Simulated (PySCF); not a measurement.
Gas-phase reaction: 2 SnH2F2 + 3 CH2Cl2 → 2 SnCl3 + 4 HF + C3H6 (propylene)

Energies from PySCF (xtb for GFN2), thermal terms from the rigid-rotor harmonic-oscillator model, ideal gas at 1 bar. † marks an energy on the PBE0/def2-TZVP geometry and frequencies; other levels use their own. MP2 freezes the core. Open shells (unrestricted): SnCl3 (multiplicity 2); the rest are closed-shell singlets. GFN2 has no spin-polarisation term. B3LYP is the form with VWN-RPA correlation. Sn: scalar-relativistic def2 core potential, no spin-orbit coupling. SnH2F2, SnCl3: computed as isolated molecules; such fragments, hydroxides, amides, oligomers or adducts are transient or little studied in the gas. MP2 isn't extrapolated to the basis-set limit; its ΔH°(298 K) is -353.3 kJ in def2-SVP and -358.0 kJ in def2-TZVPP. The harmonic model lacks anharmonicity and excited electronic states, which grow with temperature; levels with a mode under 35 cm⁻¹ are left out. Internal rotation in C3H6 (propylene) is treated as a harmonic vibration of one conformer, which makes the entropy rough. Soft modes under 120 cm⁻¹ make the harmonic entropy rough for SnCl3.

```csv
level,"ΔE electronic, kJ","ΔH°(298 K), kJ","ΔS°(298 K), J/K","ΔG°(600 K), kJ"
B3LYP/def2-TZVP†,-366,-345,268,-509
GFN2-xTB,-414,-375,264,-534
HF/def2-TZVP†,-431,-409,268,-573
M06-2X/def2-TZVP†,-378,-356,268,-520
MP2/def2-SVP†,-375,-353,268,-517
PBE0/def2-QZVP†,-370,-349,268,-513
PBE0/def2-SVP†,-379,-357,268,-521
r2SCAN/def2-TZVP†,-350,-329,268,-493
LDA/def2-TZVP†,-278,-256,268,-420
ωB97X-V/def2-TZVP†,-288,-266,268,-430
```
ΔH° is lowest at HF/def2-TZVP† and highest at LDA/def2-TZVP†. No reference value is set beside these.
